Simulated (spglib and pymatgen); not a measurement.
# Ce(ErS$_{2}$)$_{3}$ in P2₁/m

Space group P2₁/m (No. 11); a = 11.0038 Å, b = 3.9490 Å, c = 11.2622 Å, α = γ = 90.00°, β = 108.67°

```csv
atom,site,symmetry,x,y,z
Ce,2e,m,0.5501,0.7500,0.1946
Er,2e,m,0.1791,0.7500,0.0007
Er,2e,m,0.0572,0.2500,0.6666
Er,2e,m,0.3390,0.2500,0.4126
S,2e,m,0.0216,0.2500,0.8880
S,2e,m,0.3035,0.7500,0.2503
S,2e,m,0.1065,0.2500,0.4420
S,2e,m,0.5822,0.2500,0.4078
S,2e,m,0.7680,0.2500,0.2298
S,2e,m,0.3797,0.2500,0.0354
```

What layers does a cut along (010) meet, and what is the surface unit cell?

Surface mesh 11.004 Å × 11.262 Å, angle 108.7°, area 117.40 Å². The stacking repeats (up to a lateral shift) every 3.949 Å. Layers (atoms within 0.1 Å grouped), per mesh:

| layer | height (Å) | atoms | gap to next (Å) |
|---|---|---|---|
| 1 | 0.00 | Ce Er3 S6 | 1.97 |
| 2 | 1.97 | Ce Er3 S6 | 1.97 |

Structure: Materials Project mp-1189064, relaxed with DFT. By spglib and pymatgen, symprec 0.01 Å.
